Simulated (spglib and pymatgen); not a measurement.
Li2CeO3 in Cmmm

Space group Cmmm (No. 65); a = 4.483 Å, b = 9.486 Å, c = 3.530 Å, α = 90.00°, β = 90.00°, γ = 90.00°

| atom | site | symmetry | x | y | z |
|---|---|---|---|---|---|
| Li | 4j | m2m | 0.5000 | 0.1550 | 0.5000 |
| Ce | 2a | mmm | 0.0000 | 0.0000 | 0.0000 |
| O | 4j | m2m | 0.5000 | 0.3546 | 0.5000 |
| O | 2b | mmm | 0.0000 | 0.5000 | 0.0000 |

The cell is strained by -2 % along [110]; perpendicular directions and fractional coordinates are kept.

**Question.** Give the symmetry of the changed crystal and its independent sites.

**Answer.** Monoclinic, point group 2/m (order 4, from 8), Pearson symbol mP6. Geometry alone; nothing is said of energy. Sites in one of the equivalent settings:

Space group P2/m (No. 10); a = 4.4672 Å, b = 3.5303 Å, c = 5.1410 Å, α = 90.00°, β = 114.85°, γ = 90.00°

```
atom  site  symmetry       x       y       z
----  ----  --------  ------  ------  ------
Li      2n         m  0.6550  0.5000  0.3099
Ce      1a       2/m  0.0000  0.0000  0.0000
O       2n         m  0.1454  0.5000  0.2908
O       1d       2/m  0.5000  0.0000  0.0000
```

Coordinates from mp-754534 of the Materials Project (computed, not measured). Worked out with spglib and pymatgen to 0.01 Å.
